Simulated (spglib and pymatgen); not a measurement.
Gd(FeSi)$_{2}$ in I4/mmm

Space group I4/mmm (No. 139); a = b = 3.901 Å, c = 9.899 Å, α = β = γ = 90.00°

| atom | site | symmetry | x | y | z |
|---|---|---|---|---|---|
| Gd | 2a | 4/mmm | 0.0000 | 0.0000 | 0.0000 |
| Fe | 4d | -4m2 | 0.0000 | 0.5000 | 0.2500 |
| Si | 4e | 4mm | 0.0000 | 0.0000 | 0.3697 |

Do the factor-group analysis of the Γ-point phonons.

Point group 4/mmm, 5 atoms in the primitive cell, 15 modes. Γ = A1g + B1g + 2Eg + 3A2u + 3Eu. Acoustic: A2u + Eu. IR active: 2A2u + 2Eu. Raman active: A1g + B1g + 2Eg. Silent: none. (Labels as in phonopy's character tables, standard setting.)

Can this crystal be polar, piezoelectric or chiral, and how many independent tensor components has it?


| Quantity | Result |
|---|---|
| Point group | 4/mmm |
| Centre of inversion | yes |
| Chiral (Sohncke) group | no |
| Spontaneous polarisation | forbidden |
| Dielectric tensor | 2 independent; non-zero ε11, ε22, ε33 |
| Piezoelectric tensor | all zero |
| Elastic tensor | 6 independent; non-zero C11, C12, C13, C22, C23, C33, C44, C55, C66 |

(Cartesian frame: a along x, b in the xy plane; Voigt indices.)

The structure is the DFT-relaxed one (GGA, GGA+U or r2SCAN) of Materials Project entry mp-542986. Analysis: spglib and pymatgen, 0.01 Å.
